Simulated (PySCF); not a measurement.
dichlorodifluoromethane (CCl₂F₂), singlet, at a GFN2-xTB geometry, with bond 1-2 at 2.0 times its length. Base run: PBE0/6-31G run with PySCF.

PySCF was given this input:
```python
from pyscf import gto, scf, dft

mol = gto.Mole()
mol.atom = '''
    F    -0.123637   -2.029957   -2.033805
    C    -0.027726   -0.338881    0.017943
    F    -0.108659   -1.068669    1.127227
    Cl   -1.405229    0.774041   -0.063665
    Cl    1.512607    0.538375   -0.005824
'''
mol.basis = '6-31g'
mol.charge = 0
mol.spin = 0
mol.verbose = 4
mol.build()

mf = dft.RKS(mol)
mf.xc = 'pbe0'
mf.kernel()
```

The base run was repeated with changes; each row names its change, and settings that it needs were set with it.

```tsv
change	ΔE vs base (µEh)	SCF cycles	outcome
base	0.0	15	converged
init_guess = 1e	0.0	22	converged
level_shift = 1.0 (with mf.max_cycle = 100)	-	77	not converged
diis_space = 20	0.0	16	converged
conv_tol = 1e-7	0.0	13	converged
conv_tol = 1e-6	3.0	12	converged
init_guess = mod_huckel	0.0	24	converged
conv_tol = 1e-12	0.0	18	converged
init_guess = atom	0.0	14	converged
solver = newton	0.0	-	converged
conv_tol = 1e-11	0.0	17	converged
init_guess = vsap	0.0	17	converged
diis = off; damp = 0.6 (with mf.diis_start_cycle = 200; with mf.max_cycle = 150)	-	150	not converged
```
